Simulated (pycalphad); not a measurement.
CALPHAD calculation (pycalphad, COST 507 light-alloy database (1999)), 1 atm. These are 1990s assessments: newer ones move some temperatures and phases.

Question: How does the equilibrium phase assembly of Cu-75.9Al (at.%) change on cooling from 2050 K to 530 K?

Answer: 
```json
[
 {"T (K)": "851.7", "phases above": "LIQUID", "phases below": "ALCU_THETA + LIQUID"},
 {"T (K)": "820.7", "phases above": "ALCU_THETA + LIQUID", "phases below": "ALCU_THETA + FCC_A1"}
]
```
Changes were sought between steps of 40 K, so a narrower field can be missed.

Database names, with the compositions (at.%) that they take in these runs: ALCU_THETA: Al 67 Cu 32. FCC_A1 is fcc.
